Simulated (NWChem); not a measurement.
Plane-wave run on BeSe (space group F-43m)

```yaml
crystal:
  lattice:
    - [0.00000, 2.58397, 2.58397]
    - [2.58397, 0.00000, 2.58397]
    - [2.58397, 2.58397, 0.00000]
  atoms:
    - { symbol: Be, position: [0.00000, 0.00000, 0.00000] }
    - { symbol: Se, position: [0.25000, 0.25000, 0.25000] }
```

Everything below was run with NWChem. Origin of the cell: Materials Project cell, not relaxed here.

Norm-conserving pseudopotentials with valence charges Be 2, Se 6, fixed occupations, no spin-orbit coupling, density cut at twice the wavefunction cutoff.

The filled d shells of Se are in the core.

Level: LDA (Vosko), Troullier-Martins, cutoff 30 Ha, density from a 4×4×4 mesh. Bands run along Γ–X–U|K–Γ–L–W–X with k in units of the cell's reciprocal vectors.

Q: Give the band energies at the labelled points, in eV from the valence-band top.

A: 
```json
[
 {"point": "Γ", "k": "0.000 0.000 0.000", "band 1": "-13.75", "band 2": "0.00", "band 3": "0.00", "band 4": "0.00", "band 5": "4.11", "band 6": "4.75"},
 {"point": "X", "k": "-0.500 -0.500 0.000", "band 1": "-12.01", "band 2": "-4.98", "band 3": "-2.61", "band 4": "-2.61", "band 5": "2.40", "band 6": "3.95"},
 {"point": "U", "k": "-0.375 -0.375 0.250", "band 1": "-12.03", "band 2": "-4.57", "band 3": "-3.98", "band 4": "-2.18", "band 5": "3.51", "band 6": "6.55"},
 {"point": "K", "k": "-0.375 0.000 0.375", "band 1": "-12.03", "band 2": "-4.57", "band 3": "-3.98", "band 4": "-2.18", "band 5": "3.52", "band 6": "6.54"},
 {"point": "L", "k": "0.000 0.000 0.500", "band 1": "-12.45", "band 2": "-5.62", "band 3": "-1.06", "band 4": "-1.06", "band 5": "4.09", "band 6": "5.70"},
 {"point": "W", "k": "-0.500 -0.250 0.250", "band 1": "-11.98", "band 2": "-4.32", "band 3": "-3.76", "band 4": "-3.27", "band 5": "5.90", "band 6": "6.90"}
]
```
Bands up to 4 are filled.
